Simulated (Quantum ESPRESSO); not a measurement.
## Quantum ESPRESSO run on Te (P3_121, 3 atoms in the cell): self-consistent single point

Method of the run: PBE, SSSP 1.1.2 efficiency (PBE) pseudopotentials (plane waves; Quantum ESPRESSO).

Input as run:

```fortran
&CONTROL
    calculation = 'scf'
    prefix = 'Te'
    outdir = './work'
    pseudo_dir = './'
    tprnfor = .true.
    tstress = .true.
/
&SYSTEM
    ibrav = 4
    A = 4.5774232299
    C = 5.8693800000
    nat = 3
    ntyp = 1
    ecutwfc = 40
    ecutrho = 320
    occupations = 'smearing'
    smearing = 'gauss'
    degauss = 0.0147
/
&ELECTRONS
    conv_thr = 1e-10
    mixing_beta = 0.4
/
ATOMIC_SPECIES
Te   127.6000  Te_pbe_v1.uspp.F.UPF
ATOMIC_POSITIONS {crystal}
Te    0.2567000000    0.0000000000    0.3333333333
Te    0.0000000000    0.2567000000    0.6666666667
Te    0.7433000000    0.7433000000    0.0000000000
K_POINTS {automatic}
7 7 5  0 0 0
```

Output, abridged:

```
     G-vector sticks info
     --------------------
     sticks:   dense  smooth     PW     G-vecs:    dense   smooth      PW
     Sum        1651     823    241                69477    24567    3865

     bravais-lattice index     =            4
     lattice parameter (alat)  =       8.6501  a.u.
     unit-cell volume          =     718.7231 (a.u.)^3
     number of atoms/cell      =            3
     number of atomic types    =            1
     number of electrons       =        18.00
     number of Kohn-Sham states=           13
     kinetic-energy cutoff     =      40.0000  Ry
     charge density cutoff     =     320.0000  Ry
     scf convergence threshold =      1.0E-10
     mixing beta               =       0.4000
     number of iterations used =            8  plain     mixing
     Exchange-correlation= SLA  PW   PBE  PBE
                           (   1   4   3   4   0   0   0)

     crystal axes: (cart. coord. in units of alat)
               a(1) = (   1.000000   0.000000   0.000000 )
               a(2) = (  -0.500000   0.866025   0.000000 )
               a(3) = (   0.000000   0.000000   1.282245 )

     reciprocal axes: (cart. coord. in units 2 pi/alat)
               b(1) = (  1.000000  0.577350 -0.000000 )
               b(2) = (  0.000000  1.154701  0.000000 )
               b(3) = (  0.000000 -0.000000  0.779882 )

     ./Te_pbe_v1.uspp.F.UPF
     Pseudo is Ultrasoft + core correction, Zval =  6.0
     Using radial grid of  891 points,  5 beta functions with:
     Q(r) pseudized with  6 coefficients,  rinner =    1.800   1.800   1.800
                                                       1.800   1.800

     atomic species   valence    mass     pseudopotential
     Te                6.00   127.60000     Te( 1.00)

      6 Sym. Ops. (no inversion) found ( 4 have fractional translation)

   Cartesian axes

     site n.     atom                  positions (alat units)
         1        Te     tau(   1) = (   0.2567000   0.0000000   0.4274151  )
         2        Te     tau(   2) = (  -0.1283500   0.2223087   0.8548303  )
         3        Te     tau(   3) = (   0.3716500   0.6437167   0.0000000  )

     number of k points=    32  Gaussian smearing, width (Ry)=  0.0147
                       cart. coord. in units 2pi/alat
        k(    1) = (   0.0000000   0.0000000   0.0000000), wk =   0.0081633
        k(    2) = (   0.0000000   0.0000000   0.1559764), wk =   0.0163265
        k(    3) = (   0.0000000   0.0000000   0.3119528), wk =   0.0163265
   [... 29 lines left out ...]

     Dense  grid:    69477 G-vectors     FFT dimensions: (  50,  50,  72)

     Smooth grid:    24567 G-vectors     FFT dimensions: (  36,  36,  45)

     Initial potential from superposition of free atoms

     starting charge      17.9993, renormalised to      18.0000

     Self-consistent Calculation

     iteration #  1     ecut=    40.00 Ry     beta= 0.40
     Davidson diagonalization with overlap
     ethr =  1.00E-02,  avg # of iterations =  6.9

     Threshold (ethr) on eigenvalues was too large:
     Diagonalizing with lowered threshold

     Davidson diagonalization with overlap
     ethr =  9.80E-05,  avg # of iterations =  4.6

     total energy              =     -79.49449410 Ry
     estimated scf accuracy    <       0.01699685 Ry

     iteration #  2     ecut=    40.00 Ry     beta= 0.40
     Davidson diagonalization with overlap
     ethr =  9.44E-05,  avg # of iterations =  1.0

     total energy              =     -79.49436837 Ry
     estimated scf accuracy    <       0.00505813 Ry

     iteration #  3     ecut=    40.00 Ry     beta= 0.40
     Davidson diagonalization with overlap
     ethr =  2.81E-05,  avg # of iterations =  1.3

     total energy              =     -79.49464511 Ry
     estimated scf accuracy    <       0.00016372 Ry

   [... 5 blocks of this kind left out ...]

     iteration #  9     ecut=    40.00 Ry     beta= 0.40
     Davidson diagonalization with overlap
     ethr =  3.31E-11,  avg # of iterations =  3.4

     total energy              =     -79.49470356 Ry
     estimated scf accuracy    <          4.2E-10 Ry

     iteration # 10     ecut=    40.00 Ry     beta= 0.40
     Davidson diagonalization with overlap
     ethr =  2.32E-12,  avg # of iterations =  2.8

     End of self-consistent calculation

          k = 0.0000 0.0000 0.0000 (  3065 PWs)   bands (ev):

    -7.9982  -4.7207  -4.7207   2.3499   2.5821   2.5821   3.8269   3.8269
     4.8341   6.5913   6.5913   7.0782  10.4987

          k = 0.0000 0.0000 0.1560 (  3070 PWs)   bands (ev):

    -7.8531  -5.8022  -3.6284   2.0876   2.4425   2.8806   3.8616   3.9874
     4.7560   6.3465   6.3802   6.7319  10.2587

   [... 30 blocks of this kind left out ...]

     the Fermi energy is     5.7351 ev

!    total energy              =     -79.49470356 Ry
     estimated scf accuracy    <          2.2E-11 Ry
     smearing contrib. (-TS)   =      -0.00001426 Ry
     internal energy E=F+TS    =     -79.49468930 Ry

     The total energy is F=E-TS. E is the sum of the following terms:
     one-electron contribution =       8.64733887 Ry
     hartree contribution      =       3.61900695 Ry
     xc contribution           =     -43.20632020 Ry
     ewald contribution        =     -48.55471492 Ry

     convergence has been achieved in  10 iterations

     Forces acting on atoms (cartesian axes, Ry/au):

     atom    1 type  1   force =     0.01599065    0.00000000   -0.00000000
     atom    2 type  1   force =    -0.00799533    0.01384831    0.00000000
     atom    3 type  1   force =    -0.00799533   -0.01384831   -0.00000000

     Total force =     0.027697     Total SCF correction =     0.000006

          total   stress  (Ry/bohr**3)                   (kbar)     P=       13.06
   0.00006741   0.00000000   0.00000000            9.92        0.00        0.00
   0.00000000   0.00006741   0.00000000            0.00        9.92        0.00
   0.00000000   0.00000000   0.00013147            0.00        0.00       19.34

   JOB DONE.
```

The run converged in 10 iterations.

The starting cell comes from a database of computed structures (which also holds hypothetical and non-ambient phases and stackings), without a prior relaxation at this level. Its lattice was rescaled by a random factor within 2.5 % of one.
